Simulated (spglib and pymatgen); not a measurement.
```cif
data_Co4Ge4Ho4
_chemical_formula_sum 'Ho4 Co4 Ge4'
_space_group_name_H-M_alt 'Pnma'
_space_group_IT_number 62
_space_group_name_Hall '-P 2ac 2n'
_cell_length_a 6.85558
_cell_length_b 4.21652
_cell_length_c 7.06037
_cell_angle_alpha 90.000
_cell_angle_beta 90.000
_cell_angle_gamma 90.000
loop_
_space_group_symop_operation_xyz
  'x, y, z'
  '-x, -y, -z'
  '-x+1/2, -y, z+1/2'
  'x+1/2, y, -z+1/2'
  'x+1/2, -y+1/2, -z+1/2'
  '-x+1/2, y+1/2, z+1/2'
  '-x, y+1/2, -z'
  'x, -y+1/2, z'
loop_
_atom_site_label
_atom_site_type_symbol
_atom_site_symmetry_multiplicity
_atom_site_Wyckoff_symbol
_atom_site_fract_x
_atom_site_fract_y
_atom_site_fract_z
_atom_site_occupancy
Ho1 Ho 4 c 0.48588 0.25000 0.19722 1
Co1 Co 4 c 0.15301 0.25000 0.93535 1
Ge1 Ge 4 c 0.20176 0.75000 0.10204 1
```

Compute the powder pattern for Cu Kα radiation (λ = 1.54184 Å).

Simulated powder pattern, Cu Kα, λ = 1.54184 Å (kinematic, ideal powder, no thermal factors, no anomalous dispersion; the 30 strongest lines at most, above 1 %, up to 2θ = 90°):

| 2θ (°) | I/Imax (%) | hkl |
|---|---|---|
| 24.59 | 24 | (011) |
| 25.23 | 6.4 | (002) |
| 25.99 | 8.7 | (200) |
| 28.44 | 3.9 | (102) |
| 35.66 | 58 | (112) |
| 36.09 | 100 | (211) |
| 36.54 | 31 | (202) |
| 40.53 | 19 | (103) |
| 41.54 | 20 | (301) |
| 42.56 | 4.1 | (212) |
| 42.90 | 36 | (020) |
| 44.07 | 34 | (013) |
| 47.02 | 5.1 | (311) |
| 56.10 | 6.4 | (303) |
| 57.59 | 17 | (222) |
| 58.24 | 8.2 | (114) |
| 59.69 | 13 | (411) |
| 60.00 | 6.2 | (402) |
| 60.48 | 11 | (123) |
| 61.24 | 12 | (321) |
| 67.75 | 8.1 | (105) |
| 71.09 | 21 | (314) |
| 73.12 | 5.9 | (323) |
| 73.88 | 6.7 | (132) |
| 74.14 | 12 | (231) |
| 76.55 | 6.0 | (422) |
| 78.14 | 7.5 | (512) |
| 79.42 | 5.8 | (033) |
| 83.62 | 9.2 | (125) |
| 87.17 | 5.2 | (116) |

The structure is the DFT-relaxed one (GGA, GGA+U or r2SCAN) of Materials Project entry mp-1095599. Worked out with spglib and pymatgen to 0.01 Å.
